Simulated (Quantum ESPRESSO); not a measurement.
Field gradients of K2NaLaCl6 from the PAW reconstruction of the field gradient on a scalar-relativistic PBE ground state (a modified build of Quantum ESPRESSO, JTH datasets), 30 Ha, k-mesh 4×4×4 through Γ:

```xyz
10
Lattice="0.0000 5.4948 5.4948 5.4948 0.0000 5.4948 5.4948 5.4948 0.0000" Properties=species:S:1:pos:R:3 pbc="T T T"
K      8.2422     8.2422     8.2422
K      2.7474     2.7474     2.7474
Na     5.4948     5.4948     5.4948
La     0.0000     0.0000     0.0000
Cl     2.7591     5.4948     5.4948
Cl     8.2304     5.4948     5.4948
Cl     5.4948     2.7591     5.4948
Cl     5.4948     8.2304     5.4948
Cl     5.4948     5.4948     2.7591
Cl     5.4948     5.4948     8.2304
```
The cell comes from the Materials Project (a computed structure). It is K2NaLaCl6 in Fm-3m; whether this form has been observed was not checked. Stability against distortions was not tested. The run has no spin polarisation.

Vzz is the sum of three terms, each taken along its main axis: the smooth valence density, the ions (nucleus and frozen core) with the augmentation charges of all other spheres, and the all-electron minus smooth density in the atom's own sphere. The split hangs on the datasets.  Cores are frozen. Against all-electron runs on small test molecules, this scheme's |Vzz| missed by −3 to −9 % on Cl.

```tsv
site	smooth valence density	ions and other spheres	own sphere	Vzz (a.u.)
Cl (atoms 5, 6, 7, 8, 9, 10)	-0.237	0.240	…	…
```

Q: What belongs in the gaps?

A: 
- Cl (atoms 5, 6, 7, 8, 9, 10), own sphere: 0.143
- Cl (atoms 5, 6, 7, 8, 9, 10), Vzz (a.u.): 0.147
